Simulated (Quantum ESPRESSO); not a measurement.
```
CELL_PARAMETERS angstrom
      0.00000     5.67284     5.67284
      5.67284     0.00000     5.67284
      5.67284     5.67284     0.00000
ATOMIC_POSITIONS crystal
  Cs 0.75000 0.75000 0.75000
  Cs 0.25000 0.25000 0.25000
  Li 0.50000 0.50000 0.50000
  Bi 0.00000 0.00000 0.00000
  Br 0.74635 0.25365 0.25365
  Br 0.25365 0.74635 0.74635
  Br 0.25365 0.74635 0.25365
  Br 0.74635 0.25365 0.74635
  Br 0.25365 0.25365 0.74635
  Br 0.74635 0.74635 0.25365
```
Geometry: a computed entry of the Materials Project; it was not checked against measured cells. It is Cs2LiBiBr6 in Fm-3m; whether this form has been observed was not checked. Stability against distortions was not tested.

A lattice sum over point charges, one formal value an element (Cs +1, Li +1, Bi +3, Br -1), with no Sternheimer factor, costs far less than a self-consistent run. Taken along the main axis of each site's self-consistent tensor, it gives:

| site | V along that axis, point charges (a.u.) |
|---|---|
| Br (atoms 5, 6, 7, 8, 9, 10) | 0.034 |

Problem. How do the values of the PAW reconstruction of the field gradient on a scalar-relativistic PBE ground state (a modified build of Quantum ESPRESSO, JTH datasets) compare?

Solution. 
```csv
site,"Vzz, PAW (a.u.)",PAW over point charges
Br,2.504,74
```
  Cores are frozen. Against all-electron runs on small test molecules, this scheme's |Vzz| missed by −5 % on Br.
